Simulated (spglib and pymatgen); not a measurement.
Pt₃W: one structure

```cif
data_Pt6W2
_chemical_formula_sum 'Pt6 W2'
_space_group_name_H-M_alt 'I4/mmm'
_space_group_IT_number 139
_space_group_name_Hall '-I 4 2'
_cell_length_a 3.89581
_cell_length_b 3.89581
_cell_length_c 8.03668
_cell_angle_alpha 90.000
_cell_angle_beta 90.000
_cell_angle_gamma 90.000
loop_
_atom_site_label
_atom_site_type_symbol
_atom_site_symmetry_multiplicity
_atom_site_Wyckoff_symbol
_atom_site_fract_x
_atom_site_fract_y
_atom_site_fract_z
_atom_site_occupancy
Pt1 Pt 4 d 0.00000 0.50000 0.25000 1
Pt2 Pt 2 b 0.00000 0.00000 0.50000 1
W1 W 2 a 0.00000 0.00000 0.00000 1
```

Task: List the strongest reflections for Fe Kα radiation (λ = 1.93735 Å).

Result: Simulated powder pattern, Fe Kα, λ = 1.93735 Å (kinematic, ideal powder, no thermal factors, no anomalous dispersion; the 30 strongest lines at most, above 1 %, up to 2θ = 90°):

```tsv
2θ (°)	d (Å)	I/Imax (%)	hkl
50.47	2.272	100	(112)
57.65	2.009	17	(004)
59.64	1.948	31	(200)
87.68	1.399	24	(204)
89.38	1.377	12	(220)
```

Coordinates from mp-862798 of the Materials Project (computed, not measured). By spglib and pymatgen, symprec 0.01 Å.
